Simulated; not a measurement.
By hand: energy of one form of CoO over another

Consider the energy of one form of CoO over another. The value is E(A) − E(B), in meV per atom.

A: CoO (I-4m2), 4 atoms in the cell; this is a structure built by hand that this text hasn't matched to a measured one; metallic (partly filled levels) with PBE; spin state with PBE: moments up on 1 and down on 1 atoms, net moment 0.0 μB a cell.
```yaml
crystal:
  lattice:
    - [3.20605, 0.00000, 0.00000]
    - [0.00000, 3.20605, 0.00000]
    - [0.00000, 0.00000, 4.40727]
  atoms:
    - { symbol: Co, position: [0.00000, 0.00000, 0.00000] }
    - { symbol: O, position: [0.50000, 0.00000, 0.25000] }
    - { symbol: Co, position: [0.50000, 0.50000, 0.50000] }
    - { symbol: O, position: [0.00000, 0.50000, 0.75000] }
```
Directions of the spins, in the order of the atoms (0 for none): + 0 - 0.

B: CoO (wurtzite, P6₃mc), 4 atoms in the cell; this is a structure built by hand that this text hasn't matched to a measured one; spin state with PBE: moments up on 1 and down on 1 atoms, net moment 0.0 μB a cell.
```
CELL_PARAMETERS angstrom
      3.16719     0.00000     0.00000
     -1.58360     2.74287     0.00000
      0.00000     0.00000     5.28834
ATOMIC_POSITIONS crystal
  Co 0.00000 0.00000 0.99068
  O  0.33333 0.66667 0.12961
  Co 0.33333 0.66667 0.49068
  O  0.00000 0.00000 0.62962
```
Directions of the spins, in the order of the atoms (0 for none): + 0 - 0.

Setting: static, neutral cells (PAW) whose structures rest at the PBE level. The program runs with its PAW set soft_1. Other levels take these structures. The lattices are those relaxed with PBE, so at other levels the solids can be strained, which adds to the spread. A dispersion term (D3(BJ), or D4 for r2SCAN) was computed beside these levels and is taken off wherever the name lacks it. Space groups of crystals are read within 0.01 Å. The d electrons get no Hubbard U. No search over spin orders was made beyond those shown. The spin orders are those of the cells' starts and needn't be alike or lowest, so part of the difference is magnetic. The state moves with the level: A is free of partly filled levels with r2SCAN but metallic or partly filled with PBE.

Total energies of the cells in eV, at zero smearing width. They compare only within one column; the weights balance every element.

```
cell               atoms  weight        r2SCAN          RPBE
-----------------  -----  ------  ------------  ------------
A: CoO (I-4m2)         4      +1  -11399.51769  -11398.46303
B: CoO (wurtzite)      4      −1  -11399.40940  -11398.35363
```

r2SCAN: (-11399.51769) − (-11399.40940) = -0.108 eV; dividing by 4 atoms gives -27 meV/atom.

RPBE: (-11398.46303) − (-11398.35363) = -0.109 eV; dividing by 4 atoms gives -27 meV/atom.
